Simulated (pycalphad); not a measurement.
CALPHAD calculation (pycalphad, COST 507 light-alloy database (1999)), 1 atm. These are 1990s assessments: newer ones move some temperatures and phases. Kinetics are ignored, which matters at the lower temperatures.

Molar enthalpy of Al-2.29Zn (at.%) in equilibrium (SER reference):

```tsv
T (K)	H (kJ/mol)	phases
1100	34.29	LIQUID
1050	32.70	LIQUID
1000	31.11	LIQUID
950	29.53	LIQUID
925	28.73	LIQUID
900	17.32	FCC_A1
875	16.50	FCC_A1
850	15.70	FCC_A1
800	14.13	FCC_A1
750	12.61	FCC_A1
700	11.13	FCC_A1
650	9.68	FCC_A1
600	8.26	FCC_A1
550	6.87	FCC_A1
500	5.51	FCC_A1
450	4.17	FCC_A1
400	2.87	FCC_A1
350	1.46	FCC_A1 + HCP_ZN
```

Cooling from 925 K to 900 K, across the freezing range, releases 11.4 kJ/mol, or 410 J/g. The slope is 32 J/(mol K) in the liquid and 33 J/(mol K) just below the solidus, where it includes any heat of precipitation. Liquidus 925 K, solidus 912 K. Changes were sought between steps of 25 K, so a narrower field can be missed.

FCC_A1 is fcc; HCP_ZN is hcp (Zn).
